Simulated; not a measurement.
Job for the program: R-CCSD(T)/cc-pVTZ on C3H4O (SMILES C=CC=O), a point of a torsion scan.

Input for the program:
```yaml
crystal:
  periodic: [false, false, false]
  atoms:
    - {symbol: C, position_ang: [1.19566392, 0.05375744, -0.08440927]}
    - {symbol: C, position_ang: [0.03042622, -0.43997946, 0.31717545]}
    - {symbol: C, position_ang: [-1.24653870, 0.16327406, -0.07092784]}
    - {symbol: O, position_ang: [-2.33031626, -0.23999789, 0.26206659]}
    - {symbol: H, position_ang: [1.24646394, 0.92586510, -0.71736240]}
    - {symbol: H, position_ang: [2.13570342, -0.38763209, 0.20046578]}
    - {symbol: H, position_ang: [-0.03221208, -1.31299759, 0.95190846]}
    - {symbol: H, position_ang: [-1.14028996, 1.05482799, -0.72117387]}
basis:
  gaussian:
    orbitals: cc-pVTZ
magnetization: {spin_polarized: false}
correlation: {method: ccsd_t, electrons: outside_noble_gas}
scf: {lower_state_search: off}
```

It printed:

```
WARN dft: RAYON_NUM_THREADS=2 ignored (pool sized by the plan → 2); use --threads N
Functional definition: HF
these checks for a lower state are left out or cut short: stability, starts, cluster_reference, orbital_swaps, neighbouring_geometries, increment
integrals: 0.56 GiB planned
1018 factors; integrals over basis functions are off by at most 1.1e-3 eV
mean field: 0.41 GiB planned
mean field evaluation 1: about -5189.7775 eV, gradient 3.7e1 eV
mean field evaluation 2: about -5189.7811 eV, gradient 3.7e1 eV
mean field evaluation 4: about -5192.7848 eV, gradient 4.6e0 eV
mean field evaluation 8: about -5192.8571 eV, gradient 2.1e-1 eV
mean field -5192.85742269 eV, -190.8339904386 hartree, gradient 5.0e-6 eV, S^2 0.000000; 0 other end points of the search recorded, 0 dependent functions left out
4 core orbitals not correlated
reference -5192.85742269 eV, -190.8339904386 hartree; 11, 11 occupied and 161, 161 virtual orbitals, 1018 factors
second order -19.22762699 eV of doubles, -0.00000000 eV of singles
coupled cluster: 1.68 GiB planned
cycle   1  -19.18318864 eV  change    4.4e-2 eV  update   1.1e-1
cycle   2  -19.70045079 eV  change   -5.2e-1 eV  update   3.6e-2
cycle   3  -19.84567020 eV  change   -1.5e-1 eV  update   1.9e-2
cycle   4  -19.83515514 eV  change    1.1e-2 eV  update   5.2e-3
cycle   5  -19.83416128 eV  change    9.9e-4 eV  update   2.6e-3
cycle   6  -19.83573904 eV  change   -1.6e-3 eV  update   7.9e-4
cycle   7  -19.83555668 eV  change    1.8e-4 eV  update   3.7e-4
cycle   8  -19.83547123 eV  change    8.5e-5 eV  update   1.1e-4
cycle   9  -19.83549232 eV  change   -2.1e-5 eV  update   4.3e-5
cycle  10  -19.83549962 eV  change   -7.3e-6 eV  update   1.4e-5
perturbative correction -0.90912695 eV, -0.0334097993 hartree
Total energy: -5213.60204926 eV, -191.5963414040 hartree
Checks for a lower state left out: stability, starts, cluster_reference, orbital_swaps, neighbouring_geometries, increment
```

The run converged.

Cost: very roughly 60 core-seconds.
